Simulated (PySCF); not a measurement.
Gas-phase reaction: SnH₂Cl₂ + 2 H₂ ⇌ SnH₄ + 2 HCl

Computed with PySCF (xtb for GFN2) and rigid-rotor harmonic-oscillator thermochemistry at 1 bar. † marks an energy on the PBE0/def2-TZVP geometry and frequencies; other levels use their own. All species are closed-shell singlets. Sn: scalar-relativistic def2 core potential, no spin-orbit coupling. SnH₂Cl₂: computed as isolated molecules; such fragments, hydroxides, amides, oligomers or adducts are transient or little studied in the gas. The harmonic model lacks anharmonicity and excited electronic states, which grow with temperature; levels with a mode under 35 cm⁻¹ are left out. Soft modes under 120 cm⁻¹ make the harmonic entropy rough for SnH₂Cl₂.

```csv
level,"ΔE electronic, kJ","ΔH°(298 K), kJ","ΔS°(298 K), J/K","ΔG°(800 K), kJ"
BLYP/def2-TZVP†,142,146,27,131
GFN2-xTB,94,107,17,99
HF/def2-TZVP†,134,139,27,123
PBE/def2-TZVP†,140,144,27,129
PBE0/def2-SVP†,124,129,27,113
LDA/def2-TZVP†,122,127,27,111
ωB97M-V/def2-TZVP†,143,147,27,132
```
ΔH° is lowest at GFN2-xTB and highest at ωB97M-V/def2-TZVP†. No reference value is set beside these.
